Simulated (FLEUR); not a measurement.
How far to go with the k-point mesh: LiF (I4mm, 2 atoms in the cell)

```yaml
crystal:
  lattice:
    - [0.00000, 2.02104, 2.02104]
    - [2.02104, 0.00000, 2.02104]
    - [2.02104, 2.02104, 0.00000]
  atoms:
    - { symbol: Li, position: [0.01237, 0.01237, 0.98763] }
    - { symbol: F, position: [0.50000, 0.50000, 0.50000] }
```

Method of the run: FLEUR with PBE, all-electron FLAPW (FLEUR), scalar-relativistic valence.

Base settings: Kmax = 4.6 1/bohr; GmaxXC = 13.8 1/bohr; xcFunctional = pbe; jspins = 1; l_soc = F; mode = hist; fermiSmearingEnergy = 0.00183747 Htr; mesh (inpgen div1-3) = 5 5 5; inpgen gamma flag = false; Gmax = 13.8 1/bohr.

Moved along: kpt_gamma.

Only quantities that move along the ladder and can be compared are tabulated.

Core times come from one kind of shared machine, to one figure; runs under 30 s give none.

The starting cell has typed, rounded lattice constants, without a prior relaxation at this level. Its lattice was rescaled by up to half a per cent. One atom was moved a little off its site on purpose. Values depend on the basis (sphere radii, cutoffs, local orbitals), which need not be converged.

Steps (kpt_div): 2 2 2; 3 3 3; 4 4 4; 5 5 5; 6 6 6; 7 7 7; 8 8 8; 9 9 9; 10 10 10; 11 11 11; 12 12 12; 13 13 13; 15 15 15; 16 16 16; 18 18 18; 20 20 20; 22 22 22; 25 25 25; 27 27 27.

### Question
What is the coarsest kpt_div that holds the free energy within 5 meV/atom of the last step, with all finer ones?

### Answer
4 4 4; the step before is off by 9.6 meV/atom.

```csv
kpt_div,free energy less the last step's (meV/atom),gap on the mesh (eV),core time / last (rough)
2 2 2,160.91,9.085,–
3 3 3,9.58,9.225,–
4 4 4,0.53,9.238,–
5 5 5,-0.13,9.239,–
6 6 6,-0.07,9.240,–
7 7 7,-0.01,9.240,–
8 8 8,0.02,9.240,–
9 9 9,-0.07,9.240,–
10 10 10,-0.04,9.240,0.10
11 11 11,-0.07,9.240,0.1
12 12 12,-0.05,9.240,0.1
13 13 13,0.01,9.240,0.2
15 15 15,-0.02,9.239,0.2
16 16 16,-0.02,9.239,0.3
18 18 18,-0.01,9.239,0.3
20 20 20,0.01,9.239,0.5
22 22 22,0.01,9.239,0.6
25 25 25,-0.01,9.239,0.8
27 27 27,0.00,9.239,1
```
